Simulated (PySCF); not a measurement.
Gas-phase reaction: 2 CH2Cl2 + 2 H = 2 Cl2 + C2H6

Method: PySCF energies plus ideal-gas RRHO corrections (1 bar). 'Table' is the NASA 1993 thermochemical table (part measured, part estimated). † marks an energy on the PBE0/def2-TZVP geometry and frequencies; other levels use their own. MP2 freezes the core. 6-31G* has spherical d functions here. Open shells (unrestricted): H (multiplicity 2); the rest are closed-shell singlets. MP2 isn't extrapolated to the basis-set limit.

Levels: a) r2SCAN/def2-TZVP†; b) MP2/def2-TZVPP†; c) HF/def2-TZVP†; d) HF/6-31G*; e) MP2/def2-SVP†.

### Question
Order the levels by the distance of their ΔH°(298 K) from the table for this reaction, closest first.

### Answer
a (+15 kJ), b (+52 kJ), e (+72 kJ), c (+106 kJ), d (+143 kJ)

The table gives -329 kJ. The order holds for this reaction alone, and for the 1993 entries, some of which have been revised since.
